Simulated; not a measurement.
**Conductance against length: 1,4-phenylene with methyl sulfide ends, between Au (111) faces with adatoms, and longer members**

Aim: the decay constant of the conductance with molecular length.

Main program and level: unnamed code; DFT PBE, plane waves, PAW; relaxation of a junction, electrodes held but for their tips, in the first sound run; inputs show where later runs differ.

### Step 1. Set-up

The cell holds 94 atoms: 74 Au, 2 S, 8 C and 10 H. Cell: a = 8.825 Å, b = 8.825 Å, c = 30.317 Å, α = 90.0°, β = 90.0°, γ = 60.0°. Electrodes: Au (111) 3x3 face with an adatom; the apex atoms were set 9.037 Å apart; the free molecule is CSc1ccc(SC)cc1. Regions: lower lead, 37 atoms (37 Au); bridge, 20 atoms (2 S, 8 C and 10 H); upper lead, 37 atoms (37 Au). The structure is stacked along c, and the current runs across the ab planes.

### Step 2. Relaxing the junction, 94 atoms, molecule oligophenyl 1, methyl sulfide ends, units 1

The bridge and the electrodes' tips relax, while 72 atoms stay at the lead's spacing, so that the ends still repeat as a lead.

Contents of input.yaml:

```yaml
crystal:
  lattice:
    - [8.8246926292, 0.0, 0.0]
    - [4.4123463146, 7.6424079975, 0.0]
    - [0.0, 0.0, 30.3169767274]
  atoms:
    - { symbol: Au, position: [0.722222222, 0.722222222, 0.0] }
    - { symbol: Au, position: [0.722222222, 0.055555556, 0.0] }
    - { symbol: Au, position: [0.722222222, 0.388888889, 0.0] }
    - { symbol: Au, position: [0.055555556, 0.722222222, 0.0] }
    - { symbol: Au, position: [0.055555556, 0.055555556, 0.0] }
    - { symbol: Au, position: [0.055555556, 0.388888889, 0.0] }
    - { symbol: Au, position: [0.388888889, 0.722222222, 0.0] }
    - { symbol: Au, position: [0.388888889, 0.055555556, 0.0] }
    - { symbol: Au, position: [0.388888889, 0.388888889, 0.0] }
    - { symbol: Au, position: [0.833333333, 0.833333333, 0.079222184] }
    - { symbol: Au, position: [0.833333333, 0.166666667, 0.079222184] }
    - { symbol: Au, position: [0.833333333, 0.5, 0.079222184] }
    - { symbol: Au, position: [0.166666667, 0.833333333, 0.079222184] }
    - { symbol: Au, position: [0.166666667, 0.166666667, 0.079222184] }
    - { symbol: Au, position: [0.166666667, 0.5, 0.079222184] }
    - { symbol: Au, position: [0.5, 0.833333333, 0.079222184] }
    - { symbol: Au, position: [0.5, 0.166666667, 0.079222184] }
    - { symbol: Au, position: [0.5, 0.5, 0.079222184] }
    - { symbol: Au, position: [0.944444444, 0.944444444, 0.158444369] }
    - { symbol: Au, position: [0.944444444, 0.277777778, 0.158444369] }
    - { symbol: Au, position: [0.944444444, 0.611111111, 0.158444369] }
    - { symbol: Au, position: [0.277777778, 0.944444444, 0.158444369] }
    - { symbol: Au, position: [0.277777778, 0.277777778, 0.158444369] }
    - { symbol: Au, position: [0.277777778, 0.611111111, 0.158444369] }
    - { symbol: Au, position: [0.611111111, 0.944444444, 0.158444369] }
    - { symbol: Au, position: [0.611111111, 0.277777778, 0.158444369] }
    - { symbol: Au, position: [0.611111111, 0.611111111, 0.158444369] }
    - { symbol: Au, position: [0.055555556, 0.055555556, 0.237666553] }
    - { symbol: Au, position: [0.055555556, 0.388888889, 0.237666553] }
    - { symbol: Au, position: [0.055555556, 0.722222222, 0.237666553] }
[... 58 atom lines left out ...]
    - { symbol: Au, position: [0.944444444, 0.611111111, 0.920777816] }
    - { symbol: Au, position: [0.944444444, 0.944444444, 0.920777816] }
    - { symbol: Au, position: [0.944444444, 0.277777778, 0.920777816] }
    - { symbol: Au, position: [0.277777778, 0.611111111, 0.920777816] }
    - { symbol: Au, position: [0.277777778, 0.944444444, 0.920777816] }
    - { symbol: Au, position: [0.277777778, 0.277777778, 0.920777816] }
kpoints:
  mp_grid: { grid: [2, 2, 1] }
scf:
  occupations: { method: fermi_dirac, width: 0.1 }
hamiltonian:
  xc: pbe
relax:
  constraints:
    - { sites: [0, 1, 2, 3, 4, 5, 6, 7, 8, 9, 10, 11, 12, 13, 14, 15, 16, 17, 18, 19, 20, 21, 22, 23, 24, 25, 26, 27, 28, 29, 30, 31, 32, 33, 34, 35, 58, 59, 60, 61, 62, 63, 64, 65, 66, 67, 68, 69, 70, 71, 72, 73, 74, 75, 76, 77, 78, 79, 80, 81, 82, 83, 84, 85, 86, 87, 88, 89, 90, 91, 92, 93] }
  f_tol: 0.05
  max_steps: 35
```

Command:

```bash
> dft run input.yaml --threads 16 --pin off --max-ram 61440MiB --backend cuda --events-out ev --progress --plain --runs-dir out --max-vram 78GiB
```

Numbers of over 12 decimals in the logs are rounded to 6 here.

What it wrote:

```text
Warning: the atoms were moved onto the symmetric positions of the space group found under crystal.symmetry.tolerance 1.0e-5 (fractional; no operation is sought that the atoms, as they stand in a round, miss by more than twice it, and no atom is moved by as much as it), and the run uses the moved positions. Before a round's move an operation carried an atom to 8.01e-6 Å from where it should land, the largest such dist [...]
[...]
SCF 1 converged in 7 iterations: F = -977013.058264 eV  dr2 = 1.33e-5
[...]
relax step   1: F+E_penalty+E_count = -977013.05826440 eV  Δ(F+E_penalty+E_count) = +0.000e0 eV  max|allowed force component| = 5.069e-1 eV/Å  Δτ_max = 0.0000 Å  (7 SCF iters, dr2 threshold 6.25e-5 eV, accepted)
[...]
SCF 2 converged in 6 iterations: F = -977013.121268 eV  dr2 = 6.25e-6
relax step   2: F+E_penalty+E_count = -977013.12126812 eV  Δ(F+E_penalty+E_count) = -6.300e-2 eV  max|allowed force component| = 6.757e-1 eV/Å  Δτ_max = 0.1930 Å  (6 SCF iters, dr2 threshold 1.61e-5 eV, accepted)
[...]
SCF 3 converged in 5 iterations: F = -977013.178237 eV  dr2 = 5.94e-6
relax step   3: F+E_penalty+E_count = -977013.17823664 eV  Δ(F+E_penalty+E_count) = -5.697e-2 eV  max|allowed force component| = 1.373e-1 eV/Å  Δτ_max = 0.0622 Å  (5 SCF iters, dr2 threshold 2.85e-5 eV, accepted)
[...]
relax step   4: F+E_penalty+E_count = -977013.18258158 eV  Δ(F+E_penalty+E_count) = -4.345e-3 eV  max|allowed force component| = 8.266e-2 eV/Å  Δτ_max = 0.0333 Å  (7 SCF iters, accepted)
[...]
SCF 5 converged in 7 iterations: F = -977013.187107 eV  dr2 = 3.80e-8
relax step   5: F+E_penalty+E_count = -977013.18710712 eV  Δ(F+E_penalty+E_count) = -4.526e-3 eV  max|allowed force component| = 2.386e-2 eV/Å  Δτ_max = 0.0530 Å  (7 SCF iters, accepted)
SCF converged after 7 iterations
[...]
- { symbol: Au, position: [0.722222, 0.722222, 0.237667] }
    - { symbol: Au, position: [0.497899, 0.497921, 0.309117] }
    - { symbol: S, position: [0.412398, 0.383335, 0.369692] }
    - { symbol: C, position: [0.174403, 0.506287, 0.366818] }
    - { symbol: C, position: [0.455489, 0.453611, 0.420677] }
    - { symbol: C, position: [0.395122, 0.630151, 0.429893] }
    - { symbol: C, position: [0.439078, 0.676461, 0.469707] }
    - { symbol: C, position: [0.544511, 0.546389, 0.500101] }
    - { symbol: C, position: [0.604878, 0.369849, 0.490885] }
    - { symbol: C, position: [0.560922, 0.323539, 0.451071] }
    - { symbol: S, position: [0.587602, 0.616665, 0.551085] }
    - { symbol: C, position: [0.825597, 0.493713, 0.553960] }
    - { symbol: H, position: [0.124255, 0.647501, 0.366748] }
    - { symbol: H, position: [0.122225, 0.467172, 0.394650] }
    - { symbol: H, position: [0.140257, 0.468460, 0.335468] }
    - { symbol: H, position: [0.317268, 0.730427, 0.405620] }
    - { symbol: H, position: [0.393653, 0.813428, 0.477184] }
    - { symbol: H, position: [0.682732, 0.269573, 0.515158] }
    - { symbol: H, position: [0.606347, 0.186572, 0.443593] }
    - { symbol: H, position: [0.877775, 0.532828, 0.526127] }
    - { symbol: H, position: [0.859743, 0.531540, 0.585310] }
    - { symbol: H, position: [0.875745, 0.352499, 0.554030] }
    - { symbol: Au, position: [0.502101, 0.502079, 0.611661] }
    - { symbol: Au, position: [0.277778, 0.277778, 0.683111] }
    - { symbol: Au, position: [0.277777778, 0.611111, 0.683111] }
    - { symbol: Au, position: [0.277777778, 0.944444, 0.683111] }
    - { symbol: Au, position: [0.611111111, 0.277778, 0.683111] }
    - { symbol: Au, position: [0.611111111, 0.611111, 0.683111] }
    - { symbol: Au, position: [0.611111111, 0.944444, 0.683111] }
    - { symbol: Au, position: [0.944444, 0.277778, 0.683111] }
    - { symbol: Au, position: [0.944444, 0.611111, 0.683111] }
    - { symbol: Au, position: [0.944444, 0.944444, 0.683111] }
    - { symbol: Au, position: [0.388889, 0.388889, 0.762333] }
    - { symbol: Au, position: [0.388889, 0.722222, 0.762333] }
    - { symbol: Au, position: [0.388889, 0.055556, 0.762333] }
    - { symbol: Au, position: [0.722222, 0.388889, 0.762333] }
    - { symbol: Au, position: [0.722222, 0.722222, 0.762333] }
    - { symbol: Au, position: [0.722222, 0.055556, 0.762333] }
    - { symbol: Au, position: [0.055556, 0.388889, 0.762333] }
    - { symbol: Au, position: [0.055556, 0.722222, 0.762333] }
    - { symbol: Au, position: [0.055556, 0.055556, 0.762333] }
    - { symbol: Au, position: [0.5, 0.5, 0.841556] }
    - { symbol: Au, position: [0.5, 0.833333, 0.841556] }
    - { symbol: Au, position: [0.5, 0.166667, 0.841556] }
    - { symbol: Au, position: [0.833333, 0.5, 0.841556] }
    - { symbol: Au, position: [0.833333, 0.833333, 0.841556] }
    - { symbol: Au, position: [0.833333, 0.166667, 0.841556] }
    - { symbol: Au, position: [0.166667, 0.5, 0.841556] }
    - { symbol: Au, position: [0.166667, 0.833333, 0.841556] }
    - { symbol: Au, position: [0.166667, 0.166667, 0.841556] }
    - { symbol: Au, position: [0.611111111, 0.611111, 0.920778] }
    - { symbol: Au, position: [0.611111111, 0.944444, 0.920778] }
    - { symbol: Au, position: [0.611111111, 0.277778, 0.920778] }
    - { symbol: Au, position: [0.944444, 0.611111, 0.920778] }
    - { symbol: Au, position: [0.944444, 0.944444, 0.920778] }
    - { symbol: Au, position: [0.944444, 0.277778, 0.920778] }
    - { symbol: Au, position: [0.277777778, 0.611111, 0.920778] }
    - { symbol: Au, position: [0.277777778, 0.944444, 0.920778] }
    - { symbol: Au, position: [0.277778, 0.277778, 0.920778] }
```

The job ended after 13 s (1 × NVIDIA GB200 with 16 threads of Arm Neoverse V2, shared host; peak memory 1.9 GiB).

Step by step:

```csv
step,energy less that of the first step (eV),largest force component (eV/Å)
1,0.0000,0.5069
2,-0.0630,0.6757
3,-0.1200,0.1373
4,-0.1243,0.0827
5,-0.1288,0.0239
```

The atoms that moved most (Å):

```csv
atom,dx,dy,dz,length
H50,0.198,0.034,-0.250,0.321
H56,-0.198,-0.034,0.250,0.321
H55,0.056,0.093,0.225,0.249
H49,-0.056,-0.093,-0.225,0.249
C39,0.034,0.018,-0.138,0.144
C47,-0.034,-0.018,0.138,0.144
Au58,0.028,0.016,0.068,0.075
Au37,-0.028,-0.016,-0.068,0.075
```

This step gave:

```
energy at zero smearing : -977012.5816 eV
```

The largest force component on a free atom ends at 0.024 eV/Å, under the limit of 0.05. The apex atoms end 9.17 Å apart, and their nearest bridge atoms lie at 2.39 Å (Au–S) and 2.39 Å (Au–S).

(Part 1 of 4 ends here.)

[Logs are printed without paths, hosts, clocks, repeated set-up lines and the standing remarks that a program may print on its own settings, such as how far it seeks lower states.]

[Hosts, paths, dates, database ids (printed as entryN), source tags and the programs' standing remarks are cut or masked in the printed files.]
